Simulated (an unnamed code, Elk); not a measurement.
# Optical response of TePt2Se (model structure), part 3 of 3

Aim: the dielectric function of TePt2Se (model structure), and the optical constants that follow from it. The cell was made here by substitution or stacking, whether or not such a phase is known. It was built so: 1 of the 2 Te atoms of the cell replaced by Se in the R-3m structure of TePt. The cell is first relaxed with the unnamed code.

Elk 11.2.3 (patched build); DFT, LDA, all-electron APW+lo, Dirac cores, scalar-relativistic bands, independent-particle optical response without local fields.

So far. Step 3 (Ground state): There are states at the Fermi level within the smearing, so the occupations stay smeared and the carriers get a Drude term.

**4. Independent particles**

The spectrum is a sum over vertical transitions between filled and empty bands at the fixed density, so many empty bands are needed.

This step: DFT, LDA, all-electron APW+lo, Dirac cores, scalar-relativistic bands, independent-particle optical response without local fields (Elk 11.2.3 (patched build)).

The input, elk.in:

```
tasks
  121

optcomp
  1 1
  3 3

intraband
  .true.

xctype
  3

nempty
  8

lorbcnd
  .true.

rgkmax
  7.0

swidth
  0.0110248

wplot
  400 100 0
  0.0 1.10248

sppath
  './'

avec
  3.6021652498 2.0797110766 12.1755258132
  -3.6021652498 2.0797110766 12.1755258132
  0.0000000000 -4.1594221534 12.1755258132

atoms
  3
  'Pt.in'
  2
  0.1242558190 0.1242558190 0.1242558190   0.000 0.000 0.000
  0.8692326176 0.8692326176 0.8692326176   0.000 0.000 0.000
  'Te.in'
  1
  0.6040699045 0.6040699045 0.6040699045   0.000 0.000 0.000
  'Se.in'
  1
  0.4024416589 0.4024416589 0.4024416589   0.000 0.000 0.000

ngridk
  6 6 6
```

Run with:

```console
OMP_NUM_THREADS=2 elk
```

What it wrote:

```text
┌─────────────────────────────────┐
│ Elk code version 11.2.3 started │
└─────────────────────────────────┘

┌────────────────────┐
│ Current task : 121 │
└────────────────────┘
Info(checkmt): changed muffin-tin radius of species 1 (Pt) from   2.8000 to   2.2685
Info(checkmt): changed muffin-tin radius of species 2 (Te) from   2.6000 to   2.5293
Info(checkmt): changed muffin-tin radius of species 3 (Se) from   2.4000 to   2.2396

Info(findsymcrys): atomic basis shift (lattice) :
  0.3959300955      0.3959300955      0.3959300955
See GEOMETRY.OUT for new atomic positions

Info(dielectric):
 dielectric tensor written to EPSILON_ij.OUT
 optical conductivity written to SIGMA_ij.OUT
 plasma frequency written to PLASMA_ij.OUT
 for components
  i = 1, j = 1
  i = 3, j = 3

┌──────────────────┐
│ Elk code stopped │
└──────────────────┘
```

Numbers from this step:

| Item | Value |
| --- | --- |
| Drude plasma energy, first axis | 5.706 eV |

The Im ε has structure finer than the step of the table below, so its rows give means over 0.5 eV, whole bins alone (the curve runs from 0.3 to 24.9 eV). Peaks (eV: height): E ∥ z 1.73: 15.8.

Sum at mesh points, not converged in k. Im ε against photon energy; means over each step:

```
photon energy (eV)  E ∥ x  E ∥ z
               1.0   48.8   16.3
               1.5   26.8   14.8
               2.0   22.6   14.3
               2.5   16.4   12.1
               3.0   11.9   10.2
               3.5   10.3   9.46
               4.0   9.47   9.30
               4.5   7.42   7.60
               5.0   6.67   6.75
               5.5   6.73   6.76
               6.0   6.06   6.21
               6.5   5.48   6.04
               7.0   4.95   5.43
               7.5   4.13   4.75
               8.0   3.97   4.70
               8.5   3.79   4.28
               9.0   3.52   3.88
               9.5   3.51   3.35
              10.0   3.35   3.21
              10.5   3.03   3.13
              11.0   2.94   2.87
              11.5   2.96   2.68
              12.0   2.77   2.54
              12.5   2.25   2.36
              13.0   1.93   2.17
              13.5   1.85   2.28
              14.0   1.72   2.13
              14.5   1.59   1.90
              15.0   1.54   1.70
              15.5   1.53   1.68
              16.0   1.52   1.68
              16.5   1.48   1.69
              17.0   1.47   1.63
              17.5   1.49   1.59
              18.0   1.38   1.44
              18.5   1.24   1.35
              19.0   1.19   1.24
              19.5   1.07   1.13
              20.0  0.931   1.06
              20.5  0.860  0.995
              21.0  0.824  0.905
              21.5  0.793  0.858
              22.0  0.815  0.906
              22.5  0.788  0.865
              23.0  0.736  0.795
              23.5  0.692  0.777
              24.0  0.600  0.702
              24.5  0.586  0.625
```

Values under 1 per cm are given as 1; sum at mesh points, not converged in k. Absorption coefficient against photon energy:

```
photon energy (eV)  E ∥ x (1/cm)  E ∥ z (1/cm)
              0.97         5.9e5         3.7e5
              2.02         7.7e5         5.0e5
              3.00         8.6e5         6.2e5
              3.98         9.8e5         8.2e5
              5.03         9.8e5         8.6e5
              6.00         1.2e6         1.0e6
              6.97         1.3e6         1.2e6
              8.03         1.3e6         1.3e6
              9.00         1.3e6         1.4e6
              9.97         1.5e6         1.3e6
             11.03         1.5e6         1.4e6
             12.00         1.7e6         1.5e6
             12.97         1.6e6         1.4e6
             14.03         1.5e6         1.6e6
             15.00         1.5e6         1.5e6
             15.97         1.5e6         1.5e6
             17.02         1.6e6         1.6e6
             18.00         1.7e6         1.7e6
             18.98         1.7e6         1.7e6
             20.02         1.6e6         1.6e6
             21.00         1.5e6         1.5e6
             21.98         1.4e6         1.5e6
             23.02         1.5e6         1.5e6
             24.00         1.3e6         1.5e6
```

Sum at mesh points, not converged in k. The reflectivity at normal incidence by photon energy; read off at these points:

```
photon energy (eV)  E ∥ x (%)  E ∥ z (%)
              0.50       82.9       86.1
              1.00       73.2       62.5
              1.50       64.6       45.0
              2.00       60.1       45.6
              2.50       59.9       43.4
              3.00       52.7       38.9
              3.50       49.3       37.8
              4.00       46.5       39.1
              4.50       46.6       37.1
              5.00       38.2       32.5
              5.50       39.8       33.8
              6.00       39.9       32.7
              6.50       38.1       33.3
              7.00       38.3       33.4
              7.50       35.6       31.5
              8.00       32.5       31.2
              8.50       31.9       31.6
              9.00       30.6       31.8
              9.50       28.9       28.8
             10.00       32.2       27.4
             10.50       28.9       26.6
             11.00       29.2       27.8
             11.50       28.5       25.7
             12.00       33.4       25.4
             12.30       34.0       25.5
             12.50       33.8       25.8
             13.00       30.6       22.5
             13.50       27.8       22.2
             14.00       28.1       25.3
             14.50       24.7       24.6
             15.00       23.0       22.3
             15.50       22.0       20.1
             16.00       20.9       19.9
             16.50       20.8       20.0
             17.00       20.7       20.5
             17.50       21.3       21.9
             18.00       24.3       22.8
             18.50       23.0       22.3
             19.00       23.7       22.6
             19.50       25.1       22.2
             19.65       25.2       21.7
             20.00       24.3       21.5
             20.50       22.3       21.3
             21.00       20.7       20.2
             21.50       18.6       17.9
             22.00       18.0       17.2
             22.50       18.9       18.2
             23.00       19.0       18.8
             23.50       19.5       17.9
             24.00       19.6       20.0
             24.50       16.3       18.6
```

Sum at mesh points, not converged in k. Table of loss function −Im 1/ε at q → 0 by energy loss; read off at these points:

```
energy loss (eV)   E ∥ x   E ∥ z
             1.0  0.0180  0.0506
             2.0  0.0416  0.0687
             3.0  0.0770  0.0949
             4.0  0.0995   0.103
             5.0   0.149   0.146
             6.0   0.156   0.161
             7.0   0.186   0.185
             8.0   0.242   0.210
             9.0   0.276   0.249
            10.0   0.280   0.308
            11.0   0.326   0.342
            12.0   0.319   0.391
            13.0   0.453   0.461
            14.0   0.526   0.457
            15.0   0.630   0.582
            16.0   0.648   0.597
            17.0   0.673   0.609
            18.0   0.684   0.677
            19.0   0.798   0.775
            20.0    1.01   0.919
            21.0    1.19    1.09
            22.0    1.22    1.09
            23.0    1.35    1.26
            24.0    1.68    1.42
            24.2    1.74    1.51
```

From ε follow the optical constants at some laser and lamp lines:

```
wavelength (nm)   n x    k x  R (%) x  1/α x   n z    k z  R (%) z  1/α z
           1550  4.60  6.621     75.5  19 nm  2.10  5.051     76.0  24 nm
           1064  3.59  5.474     71.9  15 nm  2.42  2.804     50.6  30 nm
            800  3.02  4.107     63.4  16 nm  3.14  2.423     45.4  26 nm
            633  3.09  3.758     59.9  13 nm  2.91  2.495     45.9  20 nm
            532  2.57  3.679     60.9  12 nm  2.75  2.364     44.0  18 nm
            405  2.07  2.792     51.9  12 nm  2.50  2.021     38.8  16 nm
            308  1.97  2.443     46.7  10 nm  2.30  2.063     39.3  12 nm
```

A polished face would reflect 52 % of daylight and look light grey (CIE x = 0.318, y = 0.338 under D65).

**5. What came out**

```json
{"Drude plasma energy, first axis": "5.71 eV"}
```

What this shows: At this level (LDA, independent particles) TePt2Se is a metal with a Drude plasma energy of 5.7 eV along x and 5.3 eV along z. The mesh is too coarse to trust the carriers' weight, the reflectivity or the colour to better than tens of per cent. The cell shrank by 2.1 % in volume. Along x the bare Drude plasma energy is 5.7 eV; Re ε first rises through zero at 24.10 eV, higher, since interband strength adds to the carriers'. A polished face would reflect 52 % of daylight and look light grey (CIE x = 0.318, y = 0.338 under D65). The carriers' damping of 0.3 eV is typed, not computed; at 0.8 eV the carriers give 27 % of Im ε along the first axis; the rest comes from the sum over bands, which at low energy also holds close bands and the noise of the mesh. The run has no spin polarisation; magnetic order or correlation, untested here, could change the spectrum. Spin-orbit coupling is left out although heavy atoms are present. The curves end at 25 eV, about where the summed bands run out. The sum runs over mesh points 0.32 Å⁻¹ apart with no interpolation, so peaks are partly noise of the mesh, and the Drude plasma energy, a sum over the Fermi surface, isn't converged. Besides steps told in other documents, this task had 2 runs with a known fault of program or setting; those not told in a step above aren't shown.

[Machine, clock and banner lines and Python warnings are left out of the logs.]

[Logs are printed without paths, hosts, clocks, repeated set-up lines and the standing remarks that a program may print on its own settings, such as how far it seeks lower states.]

[Hosts, paths, dates, database ids (printed as entryN), source tags and the programs' standing remarks are cut or masked in the printed files.]
